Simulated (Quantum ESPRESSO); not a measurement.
# An isovalent swap in ZnS: field gradients

Host, cell and atoms relaxed with PBE and no dispersion term (field gradients by the PAW reconstruction of the field gradient on a scalar-relativistic PBE ground state (a modified build of Quantum ESPRESSO, JTH datasets), 20 Ha, k-mesh 7×7×4 through Γ):

```csv
site,site symmetry,Vzz (a.u.),η_Q,∣C_Q∣ (MHz)
"Zn (atoms 1, 2)",3m,under 0.02,–,under 0.70 (⁶⁷Zn)
"S (atoms 3, 4)",3m,0.027,0.00,0.43 (³³S)
```

Its cell: a = 3.841 Å, b = 3.841 Å, c = 6.297 Å, α = 90.00°, β = 90.00°, γ = 120.00°.

Changed cell (atom 1 is the new one; 20 Ha, k-mesh 7×7×4 through Γ):

```
CdZnS2
1.0
    3.99526     0.00000     0.00000
   -1.99763     3.46000     0.00000
    0.00000     0.00000     6.61127
Cd Zn S
1 1 2
Cartesian
  0.00000   2.30666   0.03725
  1.99763   1.15333   3.30124
  0.00000   2.30666   2.58527
  1.99763   1.15333   5.64597
```
The cell was made here from a computed Materials Project entry: one of 2 Zn replaced by Cd, cell and atoms relaxed (PBE without dispersion, pw.x of Quantum ESPRESSO, symmetry kept). The parent is ZnS in P6₃mc. The swapped cell is a model, not a known phase. Stability against distortions was not tested.

Quadrupole moments taken as inputs (sizes, barn, from the tables of PySCF and pymatgen): ⁶⁷Zn 0.15, ³³S 0.0678.

Convention: |Vzz| is the largest principal value, η_Q = (Vxx − Vyy)/Vzz, |C_Q| = |eQVzz/h|. Cores are frozen. Against all-electron runs on small test molecules, this scheme's |Vzz| missed by +4 % on Zn, −3 % on S. Cd had no test against all-electron runs. The structure is static (0 K, no zero-point motion).

Task: What do the sites of the changed cell show?

Result: 
```json
[
 {"site": "Cd (atom 1)", "distance to atom 1 (Å)": "–", "Vzz (a.u.)": "-0.040", "η_Q": "0.00", "∣C_Q∣ (MHz)": "–"},
 {"site": "Zn (atom 2)", "distance to atom 1 (Å)": "4.00", "Vzz (a.u.)": "-0.088", "η_Q": "0.00", "∣C_Q∣ (MHz)": "3.10"},
 {"site": "S1 (atom 3)", "distance to atom 1 (Å)": "2.55", "Vzz (a.u.)": "-0.105", "η_Q": "0.00", "∣C_Q∣ (MHz)": "1.67"},
 {"site": "S2 (atom 4)", "distance to atom 1 (Å)": "2.52", "Vzz (a.u.)": "0.280", "η_Q": "0.00", "∣C_Q∣ (MHz)": "4.46"}
]
```
The swap repeats in every cell, so this is an ordered compound and not a dilute impurity.
